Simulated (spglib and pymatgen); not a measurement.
Simulated powder pattern, Cu Kα, λ = 1.54184 Å (kinematic, ideal powder, no thermal factors, no anomalous dispersion; the 14 strongest lines at most, above 1 %, up to 2θ = 90°):

```json
[
 {"2θ (°)": "20.84", "I/Imax (%)": "20"},
 {"2θ (°)": "26.37", "I/Imax (%)": "38"},
 {"2θ (°)": "26.41", "I/Imax (%)": "73"},
 {"2θ (°)": "26.59", "I/Imax (%)": "33"},
 {"2θ (°)": "32.43", "I/Imax (%)": "24"},
 {"2θ (°)": "32.54", "I/Imax (%)": "100"},
 {"2θ (°)": "36.38", "I/Imax (%)": "45"},
 {"2θ (°)": "42.41", "I/Imax (%)": "19"},
 {"2θ (°)": "42.50", "I/Imax (%)": "35"},
 {"2θ (°)": "45.63", "I/Imax (%)": "15"},
 {"2θ (°)": "46.83", "I/Imax (%)": "18"},
 {"2θ (°)": "48.57", "I/Imax (%)": "19"},
 {"2θ (°)": "52.40", "I/Imax (%)": "16"},
 {"2θ (°)": "52.47", "I/Imax (%)": "16"}
]
```

### Question
Which structure gives this pattern?
(A) BaLa2FeS5, I4/mcm (No. 140), a = b = 8.0121 Å, c = 13.5121 Å, α = β = γ = 90.00°
(B) BaCe2FeS5, I4/mcm (No. 140), a = b = 7.8089 Å, c = 13.4115 Å, α = β = γ = 90.00°
(C) BaCe2CoS5, I4/mcm (No. 140), a = b = 7.7592 Å, c = 13.4082 Å, α = β = γ = 90.00°
(D) BaPr2FeS5, I4/mcm (No. 140), a = b = 7.9457 Å, c = 13.5318 Å, α = β = γ = 90.00°

### Answer
B, BaCe2FeS5, I4/mcm (No. 140), a = b = 7.8089 Å, c = 13.4115 Å, α = β = γ = 90.00°

Other candidates: BaPr2FeS5, DFT-relaxed, Materials Project mp-10912; BaLa2FeS5, DFT-relaxed, Materials Project mp-16531; BaCe2CoS5, DFT-relaxed, Materials Project mp-22288.

Coordinates from mp-16532 of the Materials Project (computed, not measured). Worked out with spglib and pymatgen to 0.01 Å.
